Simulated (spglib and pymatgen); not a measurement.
# TmGaNi structure problem

Space group Pnma (No. 62); a = 6.7175 Å, b = 4.2317 Å, c = 7.1911 Å, α = β = γ = 90.00°

```tsv
atom	site	symmetry	x	y	z
Tm	4c	.m.	0.0172	0.2500	0.8029
Ga	4c	.m.	0.1781	0.2500	0.4211
Ni	4c	.m.	0.2894	0.2500	0.0935
```

### Question
Compute the powder pattern for Mo Kα radiation (λ = 0.71073 Å).

### Answer
Simulated powder pattern, Mo Kα, λ = 0.71073 Å (kinematic, ideal powder, no thermal factors, no anomalous dispersion; the 30 strongest lines at most, above 1 %, up to 2θ = 45°):

```tsv
2θ (°)	I/Imax (%)	hkl
11.18	23	(011)
11.34	6.4	(002)
12.15	4.6	(200)
15.53	5.3	(210)
16.10	51	(112)
16.54	100	(211)
16.65	35	(202)
18.11	18	(103)
19.14	18	(301)
19.34	35	(020)
19.62	37	(013)
24.43	5.9	(400)
25.09	7.0	(303)
25.56	11	(114)
25.62	21	(222)
26.62	12	(123)
26.94	11	(411)
27.34	12	(321)
29.27	10.0	(105)
30.98	24	(314)
31.35	5.5	(420)
31.87	6.8	(323)
32.01	7.2	(132)
32.24	15	(231)
33.99	6.9	(033)
34.27	9.7	(512)
35.33	11	(125)
36.44	5.5	(116)
40.56	5.9	(316)+(523)
41.88	8.6	(334)
```

The structure is the DFT-relaxed one (GGA, GGA+U or r2SCAN) of Materials Project entry mp-1101855. By spglib and pymatgen, symprec 0.01 Å.
